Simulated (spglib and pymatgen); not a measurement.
# ZrCuH8(O2F3)2 structure problem

The cell below is in an arbitrary setting: basis, origin, orientation and order of atoms are not standard.

```cif
data_H16Cu2F12O8Zr2
_chemical_formula_sum 'Cu2 F12 H16 O8 Zr2'
_space_group_name_H-M_alt 'P 1'
_space_group_IT_number 1
_cell_length_a 14.53139
_cell_length_b 7.63414
_cell_length_c 5.80205
_cell_angle_alpha 102.104
_cell_angle_beta 59.374
_cell_angle_gamma 127.523
loop_
_space_group_symop_operation_xyz
  'x, y, z'
loop_
_atom_site_label
_atom_site_type_symbol
_atom_site_fract_x
_atom_site_fract_y
_atom_site_fract_z
_atom_site_occupancy
Cu1 Cu 0.02208 0.69525 0.82045 1
Cu2 Cu 0.52208 0.69525 0.32045 1
F1 F 0.67308 0.22405 0.81545 1
F2 F 0.55718 0.45105 0.03545 1
F3 F 0.37108 0.16645 0.82545 1
F4 F 0.65828 0.42405 0.47265 1
F5 F 0.87108 0.92205 0.61745 1
F6 F 0.38588 0.96645 0.16825 1
F7 F 0.98698 0.38085 0.60565 1
F8 F 0.88588 0.15165 0.24505 1
F9 F 0.05718 0.00965 0.03525 1
F10 F 0.15828 0.23885 0.39585 1
F11 F 0.17308 0.46845 0.02345 1
F12 F 0.48698 0.93945 0.60545 1
H1 H 0.37788 0.34405 0.68065 1
H2 H 0.24298 0.88975 0.81385 1
H3 H 0.65858 0.64665 0.42605 1
H4 H 0.80118 0.50075 0.82705 1
H5 H 0.31218 0.48455 0.28845 1
H6 H 0.81218 0.48615 0.27225 1
H7 H 0.16628 0.63245 0.89225 1
H8 H 0.87788 0.75805 0.74865 1
H9 H 0.74298 0.94255 0.88525 1
H10 H 0.15858 0.01685 0.44185 1
H11 H 0.73198 0.90595 0.35245 1
H12 H 0.88558 0.37365 0.19905 1
H13 H 0.66628 0.04645 0.96025 1
H14 H 0.23198 0.90435 0.36865 1
H15 H 0.38558 0.74385 0.21485 1
H16 H 0.30118 0.44795 0.75565 1
O1 O 0.40088 0.63125 0.19865 1
O2 O 0.64328 0.75925 0.44225 1
O3 O 0.86538 0.65085 0.85255 1
O4 O 0.14328 0.87365 0.45625 1
O5 O 0.36538 0.42625 0.60175 1
O6 O 0.67878 0.96425 0.03915 1
O7 O 0.17878 0.73965 0.78835 1
O8 O 0.90088 0.51685 0.18465 1
Zr1 Zr 0.52208 0.19525 0.82045 1
Zr2 Zr 0.02208 0.19525 0.32045 1
```

Task: What is the symmetry of this crystal? Give space group, standard cell and sites.

Result: Monoclinic, point group 2/m, Pearson symbol mP40; the primitive cell holds 40 atoms. Sites, in one of the equivalent choices of origin:

Space group P2₁/c (No. 14); a = 5.802 Å, b = 10.032 Å, c = 7.634 Å, α = γ = 90.00°, β = 102.10°

```json
[
 {"atom": "Zr", "site": "2d", "symmetry": "-1", "x": "0.5000", "y": "0.0000", "z": "0.5000"},
 {"atom": "Cu", "site": "2a", "symmetry": "-1", "x": "0.0000", "y": "0.0000", "z": "0.0000"},
 {"atom": "H", "site": "4e", "symmetry": "1", "x": "0.7840", "y": "0.1442", "z": "0.2070"},
 {"atom": "H", "site": "4e", "symmetry": "1", "x": "0.7857", "y": "0.2209", "z": "0.0264"},
 {"atom": "H", "site": "4e", "symmetry": "1", "x": "0.2421", "y": "0.3635", "z": "0.3149"},
 {"atom": "H", "site": "4e", "symmetry": "1", "x": "0.2419", "y": "0.2099", "z": "0.0008"},
 {"atom": "O", "site": "4e", "symmetry": "1", "x": "0.2430", "y": "0.3788", "z": "0.4428"},
 {"atom": "O", "site": "4e", "symmetry": "1", "x": "0.8754", "y": "0.1567", "z": "0.1123"},
 {"atom": "F", "site": "4e", "symmetry": "1", "x": "0.7501", "y": "0.4649", "z": "0.2207"},
 {"atom": "F", "site": "4e", "symmetry": "1", "x": "0.2884", "y": "0.3638", "z": "0.0926"},
 {"atom": "F", "site": "4e", "symmetry": "1", "x": "0.3540", "y": "0.6510", "z": "0.1222"}
]
```

Coordinates from mp-720299 of the Materials Project (computed, not measured). By spglib and pymatgen, symprec 0.01 Å.
